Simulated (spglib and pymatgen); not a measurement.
The cell below is in an arbitrary setting: basis, origin, orientation and order of atoms are not standard.

```xyz
22
Lattice="-6.9683 -7.9710 -3.9345 -0.4957 -9.7182 2.3548 -4.6077 -4.5823 1.4921" Properties=species:S:1:pos:R:3 pbc="T T T"
Ca    -2.6422    -3.3861    -0.8973
Ca    -7.6364   -15.3096     0.1894
Mn    -8.1356   -11.1816    -1.1552
Mn    -2.1430    -7.5141     0.4473
O    -10.2580   -17.4585    -1.0634
O     -5.2675   -13.6157     2.5035
O     -3.4699    -5.9350    -0.4223
O     -8.8559   -17.1617     0.9243
O     -6.4981    -9.6596    -1.1888
O     -0.9800    -4.0148     0.7374
O     -9.2986   -14.6810    -1.4453
O     -4.9094   -11.0097     1.6799
O     -6.8087   -12.7608    -0.2857
O     -6.5262   -15.8346     2.2146
O     -5.3692    -7.6860    -2.3878
O     -6.9889    -9.2082    -3.5790
O     -3.7805    -9.0361     0.4809
O    -10.1145   -19.3805     0.6354
P     -4.7506    -5.4317     0.3012
P     -4.4741    -9.5515     1.7483
P     -5.8045    -9.1442    -2.4562
P     -5.5280   -13.2640    -1.0092
```

What is the symmetry of this crystal? Give space group, standard cell and sites.

Triclinic, point group -1, Pearson symbol aP22; the primitive cell holds 22 atoms. Sites, in one of the equivalent choices of origin:

Space group P-1 (No. 2); a = 6.6355 Å, b = 6.6674 Å, c = 6.8194 Å, α = 66.26°, β = 86.18°, γ = 82.37°

```tsv
atom	site	symmetry	x	y	z
Ca	2i	1	0.8579	0.2744	0.1697
Mn	2i	1	0.3495	0.8967	0.2328
P	2i	1	0.1458	0.2285	0.7483
P	2i	1	0.3692	0.3596	0.3280
O	2i	1	0.2267	0.3907	0.5208
O	2i	1	0.0191	0.8973	0.2844
O	2i	1	0.5820	0.2592	0.4229
O	2i	1	0.3693	0.5965	0.1596
O	2i	1	0.0695	0.3812	0.8595
O	2i	1	0.3256	0.0528	0.8619
O	2i	1	0.2660	0.2091	0.2576
```

Coordinates from mp-18743 of the Materials Project (computed, not measured). By spglib and pymatgen, symprec 0.01 Å.
